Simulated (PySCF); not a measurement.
Gas-phase reaction: 2 SnH2F2 + F2 = 2 SnHF3 + H2

Computed with PySCF (xtb for GFN2) and rigid-rotor harmonic-oscillator thermochemistry at 1 bar. † marks an energy on the PBE0/def2-TZVP geometry and frequencies; other levels use their own. CCSD(T) freezes the core. All species are closed-shell singlets. Sn: scalar-relativistic def2 core potential, no spin-orbit coupling. SnH2F2, SnHF3: computed as isolated molecules; such fragments, hydroxides, amides, oligomers or adducts are transient or little studied in the gas. CCSD(T) isn't extrapolated to the basis-set limit; its ΔH°(298 K) is -578.6 kJ in def2-SVP and -607.1 kJ in def2-TZVPP. The harmonic model lacks anharmonicity and excited electronic states, which grow with temperature; levels with a mode under 35 cm⁻¹ are left out.

ΔH° and ΔS° at 298 K: BLYP/def2-TZVP† -587 kJ, -31 J/K; CCSD(T)/def2-SVP† -579 kJ, -31 J/K; GFN2-xTB -410 kJ, -11 J/K; HF/def2-TZVP† -646 kJ, -31 J/K.

Q: With the heat capacities included, give log10 K (1 bar) at 500, 800, 1200, 1400, 1800 K from BLYP/def2-TZVP†, CCSD(T)/def2-SVP†, GFN2-xTB, HF/def2-TZVP†.

A: 
```
T (K)  BLYP/def2-TZVP†  CCSD(T)/def2-SVP†  GFN2-xTB  HF/def2-TZVP†
-----  ---------------  -----------------  --------  -------------
500               59.9               58.9      42.4           66.0
800               37.0               36.4      26.5           40.8
1200              24.4               24.0      17.6           26.9
1400              20.8               20.4      15.1           23.0
1800              16.0               15.7      11.8           17.7
```
